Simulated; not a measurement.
# Mg on Pt(100): change of the work function, part 2 of 2

Aim: the work function of Pt(100) at several coverages of Mg (hollow site), and the dipole that each adsorbate carries.

Plane-wave DFT, PBE, built-in PAW.

So far, work function, upper face (eV): step 2 (the clean slab) 5.66; step 3 (37 atoms, coverage 0.111 ML, cell 3x3) 4.33; step 4 (17 atoms, coverage 0.25 ML, cell 2x2) 3.24.

## 5. Adsorbate added, k-mesh 6×6×1, coverage 0.5 ML

System of this step: Mg/Pt(100). The cell holds 18 atoms: 16 Pt and 2 Mg. Its edges and angles: a = 5.544 Å, b = 5.544 Å, c = 26.012 Å, α = 90.0°, β = 90.0°, γ = 90.0°. Vacuum lies along c.

File input.yaml:

```yaml
crystal:
  lattice:
    - [5.5437171646, 0.0, 0.0]
    - [0.0, 5.5437171646, 0.0]
    - [0.0, 0.0, 26.0117955033]
  atoms:
    - { symbol: Pt, position: [0.25, 0.25, 0.3459968766] }
    - { symbol: Pt, position: [0.0, 0.0, 0.4213473075] }
    - { symbol: Pt, position: [0.25, 0.25, 0.4984299625] }
    - { symbol: Pt, position: [0.0, 0.0, 0.5742969139] }
    - { symbol: Pt, position: [0.25, 0.75, 0.3459968766] }
    - { symbol: Pt, position: [0.0, 0.5, 0.4213473075] }
    - { symbol: Pt, position: [0.25, 0.75, 0.4984299625] }
    - { symbol: Pt, position: [0.0, 0.5, 0.5742969139] }
    - { symbol: Pt, position: [0.75, 0.25, 0.3459968766] }
    - { symbol: Pt, position: [0.5, 0.0, 0.4213473075] }
    - { symbol: Pt, position: [0.75, 0.25, 0.4984299625] }
    - { symbol: Pt, position: [0.5, 0.0, 0.5742969139] }
    - { symbol: Pt, position: [0.75, 0.75, 0.3459968766] }
    - { symbol: Pt, position: [0.5, 0.5, 0.4213473075] }
    - { symbol: Pt, position: [0.75, 0.75, 0.4984299625] }
    - { symbol: Pt, position: [0.5, 0.5, 0.5742969139] }
    - { symbol: Mg, position: [0.25, 0.25, 0.6540031234] }
    - { symbol: Mg, position: [0.75, 0.75, 0.6540031234] }
kpoints:
  mp_grid: { grid: [6, 6, 1] }
hamiltonian:
  xc: pbe
scf:
  occupations: { method: fermi_dirac, width: 0.1 }
  convergence: { dr2_threshold: 1.0e-08 }
efield:
  axis: 3
  dipole_correction: true
  ramp_position: 0.97
  ramp_width: 0.06
relax:
  f_tol: 0.02
  max_steps: 60
  constraints: [{ sites: [0, 1, 4, 5, 8, 9, 12, 13] }]
output:
  dos: { projected: true, e_range: [-8, 4] }
  write_potential: true
  write_density: true
  volumetric_format: npy
  elf: true
```

The run is started by

```bash
dft run input.yaml --threads 4 --pin off --max-ram 16384MiB --backend cpu --events-out ev --progress --plain --runs-dir out
```

Elapsed: 3.6 min, on 4 threads of Arm Neoverse V1, shared host; peak memory 3.6 GiB.

Relaxation path:

| step | energy less that of the first step (eV) | largest force component (eV/Å) |
| --- | --- | --- |
| 1 | 0.0000 | 1.3700 |
| 2 | -0.5757 | 0.1794 |
| 3 | -0.5943 | 0.1486 |
| 4 | -0.6035 | 0.0031 |

Forces are held to the 16 operations that the run works with; a distortion that breaks them can't arise in this run.

The atoms that moved most (Å):

| atom | dx | dy | dz | length |
| --- | --- | --- | --- | --- |
| Mg18 | 0.000 | 0.000 | -0.244 | 0.244 |
| Mg17 | 0.000 | 0.000 | -0.244 | 0.244 |
| Pt4 | 0.000 | 0.000 | 0.094 | 0.094 |
| Pt8 | 0.000 | 0.000 | 0.094 | 0.094 |
| Pt16 | 0.000 | 0.000 | 0.094 | 0.094 |
| Pt12 | 0.000 | 0.000 | 0.094 | 0.094 |
| Pt7 | 0.000 | 0.000 | 0.025 | 0.025 |
| Pt11 | 0.000 | 0.000 | 0.025 | 0.025 |

Final coordinates:

```xyz
18
Lattice="5.5437 0.0000 0.0000 0.0000 5.5437 0.0000 0.0000 0.0000 26.0118" Properties=species:S:1:pos:R:3
Pt    1.3859    1.3859    9.0000
Pt    0.0000    0.0000   10.9600
Pt    1.3859    1.3859   12.9699
Pt    0.0000    0.0000   15.0322
Pt    1.3859    4.1578    9.0000
Pt    0.0000    2.7719   10.9600
Pt    1.3859    4.1578   12.9896
Pt    0.0000    2.7719   15.0322
Pt    4.1578    1.3859    9.0000
Pt    2.7719    0.0000   10.9600
Pt    4.1578    1.3859   12.9896
Pt    2.7719    0.0000   15.0322
Pt    4.1578    4.1578    9.0000
Pt    2.7719    2.7719   10.9600
Pt    4.1578    4.1578   12.9699
Pt    2.7719    2.7719   15.0322
Mg    1.3859    1.3859   16.7677
Mg    4.1578    4.1578   16.7677
```

The relaxation took 4 steps and lowered the energy by 0.60 eV; the largest force on the free atoms ends at 0.0031 eV/Å.

The covered face has 2.73 eV, -2.93 eV against the clean one; the bare back face has moved by +0.01 eV, a measure of how thin the slab is.

## 6. Adsorbate added, k-mesh 12×12×1, coverage 1 ML

System of this step: Mg/Pt(100). The cell holds 5 atoms: 4 Pt and 1 Mg. Its edges and angles: a = 2.772 Å, b = 2.772 Å, c = 26.012 Å, α = 90.0°, β = 90.0°, γ = 90.0°. Vacuum lies along c.

input.yaml, the sections that differ from step 5:

```yaml
crystal:
  lattice:
    - [2.7718585823, 0.0, 0.0]
    - [0.0, 2.7718585823, 0.0]
    - [0.0, 0.0, 26.0117955033]
  atoms:
    - { symbol: Pt, position: [0.5, 0.5, 0.3459968766] }
    - { symbol: Pt, position: [0.0, 0.0, 0.4213473075] }
    - { symbol: Pt, position: [0.5, 0.5, 0.4984299625] }
    - { symbol: Pt, position: [0.0, 0.0, 0.5742969139] }
    - { symbol: Mg, position: [0.5, 0.5, 0.6540031234] }
kpoints:
  mp_grid: { grid: [12, 12, 1] }
relax:
  f_tol: 0.02
  max_steps: 60
  constraints: [{ sites: [0, 1] }]
output:
  write_potential: true
  write_density: true
  volumetric_format: npy
# hamiltonian, scf, efield: as in step 5
```

It took 28 s on 4 threads; peak memory 0.57 GiB.

The steps of the relaxation:

| step | energy less that of the first step (eV) | largest force component (eV/Å) |
| --- | --- | --- |
| 1 | 0.0000 | 1.3840 |
| 2 | -0.1185 | 0.4732 |
| 3 | -0.1309 | 0.1211 |
| 4 | -0.1323 | 0.0159 |

Forces are held to the 8 operations that the run works with; a distortion that breaks them can't arise in this run.

The atoms that moved most (Å):

| atom | dx | dy | dz | length |
| --- | --- | --- | --- | --- |
| Pt4 | 0.000 | 0.000 | 0.146 | 0.146 |
| Mg5 | 0.000 | 0.000 | -0.083 | 0.083 |
| Pt3 | 0.000 | 0.000 | 0.017 | 0.017 |

The relaxed structure:

```xyz
5
Lattice="2.7719 0.0000 0.0000 0.0000 2.7719 0.0000 0.0000 0.0000 26.0118" Properties=species:S:1:pos:R:3
Pt    1.3859    1.3859    9.0000
Pt    0.0000    0.0000   10.9600
Pt    1.3859    1.3859   12.9824
Pt    0.0000    0.0000   15.0845
Mg    1.3859    1.3859   16.9285
```

The relaxation took 4 steps and lowered the energy by 0.13 eV; the largest force on the free atoms ends at 0.016 eV/Å.

The covered face has 3.94 eV, -1.72 eV against the clean one; the bare back face has moved by +0.03 eV, a measure of how thin the slab is.

## 7. Work function against coverage

This step: plane-wave DFT, PBE, built-in PAW; work function against coverage.

The runs are now put side by side.

This step gave:

```
work function of the clean face     : 5.655 eV
largest change of the work function : -2.925 eV
```

The work function of the covered face by coverage:

| coverage (adsorbates/nm²) | work function of the covered face (eV) |
| --- | --- |
| 0.00 | 5.66 |
| 1.45 | 4.33 |
| 3.25 | 3.24 |
| 6.51 | 2.73 |
| 13.02 | 3.94 |

The dipole per adsorbate comes from the change of the cell's dipole. Coverage, by row:

| coverage (1/nm²) | coverage (ML) | work function (eV) | change (eV) | dipole per adsorbate, positive end outwards (debye) | mean height of the added atoms over the highest substrate atom (Å) |
| --- | --- | --- | --- | --- | --- |
| 1.446 | 0.1111 | 4.327 | -1.328 | 2.462 | 1.695 |
| 3.254 | 0.25 | 3.239 | -2.416 | 1.977 | 1.685 |
| 6.508 | 0.5 | 2.73 | -2.925 | 1.199 | 1.736 |
| 13.02 | 1 | 3.935 | -1.72 | 0.357 | 1.844 |

## 8. Summary of results

```json
{
 "work function of the clean face": "5.66 eV",
 "work function at 0.11 ML": "4.33 eV",
 "work function at 0.25 ML": "3.24 eV",
 "work function at 0.5 ML": "2.73 eV",
 "work function at 1 ML": "3.94 eV",
 "dipole per adsorbate at 0.11 ML, positive end outwards": "2.46 D"
}
```

What this shows: Mg lowers the work function of Pt(100) at the lowest coverage, by 1.33 eV: the adsorbate layer has its positive end outwards. The dipole per adsorbate falls from 2.46 to 0.36 D as the layer fills. Neighbouring dipoles depolarise each other, and heights and bonding change with coverage too. The work function passes a minimum near 0.5 ML among the coverages run and rises again. The slab has 4 layers, at the tabulated experimental lattice constant, one starting site was run, and quantum-size effects of a slab this thin can reach one or two tenths of an eV.

[Logs are printed without paths, hosts, clocks, repeated set-up lines and the standing remarks that a program may print on its own settings, such as how far it seeks lower states.]

[Hosts, paths, dates, database ids (printed as entryN), source tags and the programs' standing remarks are cut or masked in the printed files.]

[Maps of the electrostatic potential energy from the program leave out the sawtooth potential of an applied field or a dipole correction, so their vacuum need not be flat; planar profiles and work functions include it.]
